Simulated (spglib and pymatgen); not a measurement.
A powder of Gd₂Ni₇ is trigonal.

Simulated powder pattern, Mo Kα, λ = 0.71073 Å (kinematic, ideal powder, no thermal factors, no anomalous dispersion; the 18 strongest lines at most, above 1 %, up to 2θ = 45°):

| 2θ (°) | I/Imax (%) |
|---|---|
| 14.81 | 40 |
| 15.70 | 31 |
| 16.52 | 47 |
| 19.13 | 35 |
| 19.23 | 8.8 |
| 19.44 | 100 |
| 20.45 | 15 |
| 21.17 | 12 |
| 21.56 | 7.9 |
| 27.84 | 14 |
| 28.34 | 12 |
| 28.82 | 9.8 |
| 28.98 | 9.0 |
| 29.20 | 12 |
| 29.87 | 12 |
| 30.64 | 25 |
| 33.40 | 24 |
| 39.48 | 10 |

Q: Assign Miller indices and find the cell.

A: Centring R, a = 4.9470 Å, b = 4.9470 Å, c = 36.0370 Å, α = 90.00°, β = 90.00°, γ = 120.00°. Lines: 14.81° (1 0 -1 10), 15.70° (0 1 -1 11), 16.52° (1 1 -2 0), 19.13° (0 2 -2 1), 19.23° (2 0 -2 2), 19.44° (1 1 -2 9), 20.45° (0 0 0 18), 21.17° (2 0 -2 8), 21.56° (0 1 -1 17), 27.84° (2 1 -3 10), 28.34° (1 2 -3 11), 28.82° (3 0 -3 0), 28.98° (0 2 -2 19), 29.20° (1 1 -2 21), 29.87° (2 0 -2 20), 30.64° (3 0 -3 9)+(0 3 -3 9), 33.40° (2 2 -4 0), 39.48° (2 2 -4 18). The structure behind the pattern has space group R-3m, hexagonal axes (No. 166); the lines alone need not fix it.

Structure: Materials Project mp-669713, relaxed with DFT. By spglib and pymatgen, symprec 0.01 Å.
